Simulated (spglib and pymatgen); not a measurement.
Gd₂Zr₂O₇: one structure

A powder of Gd2Zr2O7 is cubic.

Simulated powder pattern, Fe Kα, λ = 1.93735 Å (kinematic, ideal powder, no thermal factors, no anomalous dispersion; the 18 strongest lines at most, above 1 %, up to 2θ = 90°):

```
2θ (°)  I/Imax (%)
------  ----------
18.26          6.5
35.38          2.7
37.01          100
43.00           31
47.08          6.2
56.86          2.5
62.43           47
65.64          2.0
74.85           42
78.80          9.6
81.73          1.1
```

### Question
Index the lines and give the lattice centring and cell parameters.

### Answer
With 1/d² = (h² + k² + l²)/a², the values of sin²θ stand in the ratios 3 : 11 : 12 : 16 : 19 : 27 : 32 : 35 : 44 : 48 : 51. Centring F, a = b = c = 10.573 Å, α = β = γ = 90.00°. Lines: 18.26° (111), 35.38° (311), 37.01° (222), 43.00° (400), 47.08° (331), 56.86° (511)+(333), 62.43° (440), 65.64° (531), 74.85° (622), 78.80° (444), 81.73° (711)+(551). The structure behind the pattern has space group Fd-3m, origin choice 1 (No. 227); the lines alone need not fix it.

The structure is the DFT-relaxed one (GGA, GGA+U or r2SCAN) of Materials Project entry mp-757233. By spglib and pymatgen, symprec 0.01 Å.
